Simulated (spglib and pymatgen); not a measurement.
```yaml
crystal:
  lattice:
    - [0.00000, 5.64543, 5.64543]
    - [5.64543, 0.00000, 5.64543]
    - [5.64543, 5.64543, 0.00000]
  atoms:
    - { symbol: Sc, position: [0.62500, 0.12500, 0.12500] }
    - { symbol: Sc, position: [0.12500, 0.12500, 0.62500] }
    - { symbol: Sc, position: [0.12500, 0.62500, 0.12500] }
    - { symbol: Sc, position: [0.12500, 0.12500, 0.12500] }
    - { symbol: Cd, position: [0.75000, 0.75000, 0.75000] }
    - { symbol: Cd, position: [0.50000, 0.50000, 0.50000] }
    - { symbol: Se, position: [0.34563, 0.88479, 0.88479] }
    - { symbol: Se, position: [0.36521, 0.36521, 0.90437] }
    - { symbol: Se, position: [0.88479, 0.34563, 0.88479] }
    - { symbol: Se, position: [0.36521, 0.36521, 0.36521] }
    - { symbol: Se, position: [0.88479, 0.88479, 0.88479] }
    - { symbol: Se, position: [0.36521, 0.90437, 0.36521] }
    - { symbol: Se, position: [0.88479, 0.88479, 0.34563] }
    - { symbol: Se, position: [0.90437, 0.36521, 0.36521] }
```

### Question
Compute the reciprocal basis b1, b2, b3 (a_i·b_j = 2π δ_ij).

### Answer
rows in 1/Å:
```
-0.5565   0.5565   0.5565
 0.5565  -0.5565   0.5565
 0.5565   0.5565  -0.5565
```

Zone volume 0.6893 Å⁻³.

### Question
How many irreducible k-points remain of a Γ-centred 5×5×5 mesh, with time reversal?

### Answer
10 of 125.

### Question
Which high-symmetry points and path would a band plot use?

### Answer
Several could match; the one computed here: the path of Hinuma et al. (seekpath, lattice type cF2): Γ–X, X–U, K–Γ, Γ–L, L–W, W–X.

| point | k1 | k2 | k3 |
|---|---|---|---|
| Γ | 0.0000 | 0.0000 | 0.0000 |
| X | 0.5000 | 0.0000 | 0.5000 |
| U | 0.6250 | 0.2500 | 0.6250 |
| K | 0.3750 | 0.3750 | 0.7500 |
| L | 0.5000 | 0.5000 | 0.5000 |
| W | 0.5000 | 0.2500 | 0.7500 |

Coordinates from mp-1104166 of the Materials Project (computed, not measured). (spglib and pymatgen; tolerance 0.01 Å.)
